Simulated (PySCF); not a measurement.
Gas-phase reaction: SnH3Cl = SnH2 + HCl

Energies from PySCF (xtb for GFN2), thermal terms from the rigid-rotor harmonic-oscillator model, ideal gas at 1 bar. † marks an energy on the PBE0/def2-TZVP geometry and frequencies; other levels use their own. All species are closed-shell singlets. Sn: scalar-relativistic def2 core potential, no spin-orbit coupling. SnH3Cl, SnH2: computed as isolated molecules; such fragments, hydroxides, amides, oligomers or adducts are transient or little studied in the gas. The harmonic model lacks anharmonicity and excited electronic states, which grow with temperature; levels with a mode under 35 cm⁻¹ are left out.

ΔH° and ΔS° at 298 K: GFN2-xTB 47 kJ, 138 J/K; HF/def2-TZVP† 157 kJ, 140 J/K; PBE/def2-TZVP† 150 kJ, 140 J/K.

Q: With the heat capacities included, give log10 K (1 bar) at 600, 800, 1200, 1800, 2000 K from GFN2-xTB, HF/def2-TZVP†, PBE/def2-TZVP†.

A: 
```tsv
T (K)	GFN2-xTB	HF/def2-TZVP†	PBE/def2-TZVP†
600	3.1	-6.3	-5.7
800	4.1	-2.9	-2.5
1200	5.0	0.4	0.7
1800	5.5	2.5	2.7
2000	5.6	2.9	3.1
```
